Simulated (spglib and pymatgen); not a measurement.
Space group Pnma (No. 62); a = 12.548 Å, b = 7.232 Å, c = 5.917 Å, α = 90.00°, β = 90.00°, γ = 90.00°

| atom | site | symmetry | x | y | z |
|---|---|---|---|---|---|
| Mg | 4c | .m. | 0.2354 | 0.7500 | 0.4980 |
| Al | 4c | .m. | 0.0849 | 0.2500 | 0.4094 |
| Al | 4a | -1 | 0.0000 | 0.0000 | 0.0000 |
| S | 4c | .m. | 0.0839 | 0.2500 | 0.7859 |
| S | 4c | .m. | 0.4261 | 0.2500 | 0.2714 |
| S | 8d | 1 | 0.1578 | 0.0048 | 0.2394 |

**Question.** Which reflections appear in the electron diffraction pattern down [111]?

**Answer.** one of each Friedel pair, out to 0.63 1/Å (kinematic intensities, thin crystal, no double diffraction; above 0.5 % of the strongest):

```json
[
 {"hkl": "1 0 -1", "g (1/Å)": "0.187", "d (Å)": "5.352", "I (%)": "37"},
 {"hkl": "0 1 -1", "g (1/Å)": "0.218", "d (Å)": "4.580", "I (%)": "33"},
 {"hkl": "2 -1 -1", "g (1/Å)": "0.270", "d (Å)": "3.699", "I (%)": "8.9"},
 {"hkl": "2 -2 0", "g (1/Å)": "0.319", "d (Å)": "3.133", "I (%)": "38"},
 {"hkl": "1 -2 1", "g (1/Å)": "0.334", "d (Å)": "2.996", "I (%)": "100"},
 {"hkl": "1 1 -2", "g (1/Å)": "0.374", "d (Å)": "2.675", "I (%)": "31"},
 {"hkl": "3 -2 -1", "g (1/Å)": "0.403", "d (Å)": "2.483", "I (%)": "8.7"},
 {"hkl": "0 2 -2", "g (1/Å)": "0.437", "d (Å)": "2.290", "I (%)": "4.2"},
 {"hkl": "2 -3 1", "g (1/Å)": "0.475", "d (Å)": "2.103", "I (%)": "5.1"},
 {"hkl": "4 -2 -2", "g (1/Å)": "0.541", "d (Å)": "1.850", "I (%)": "21"},
 {"hkl": "1 -3 2", "g (1/Å)": "0.541", "d (Å)": "1.848", "I (%)": "13"},
 {"hkl": "2 1 -3", "g (1/Å)": "0.549", "d (Å)": "1.821", "I (%)": "1.3"},
 {"hkl": "3 0 -3", "g (1/Å)": "0.561", "d (Å)": "1.784", "I (%)": "35"},
 {"hkl": "1 2 -3", "g (1/Å)": "0.583", "d (Å)": "1.715", "I (%)": "39"},
 {"hkl": "4 -1 -3", "g (1/Å)": "0.615", "d (Å)": "1.627", "I (%)": "4.6"},
 {"hkl": "3 -4 1", "g (1/Å)": "0.626", "d (Å)": "1.598", "I (%)": "11"}
]
```

The structure is the DFT-relaxed one (GGA, GGA+U or r2SCAN) of Materials Project entry mp-3872. (spglib and pymatgen; tolerance 0.01 Å.)
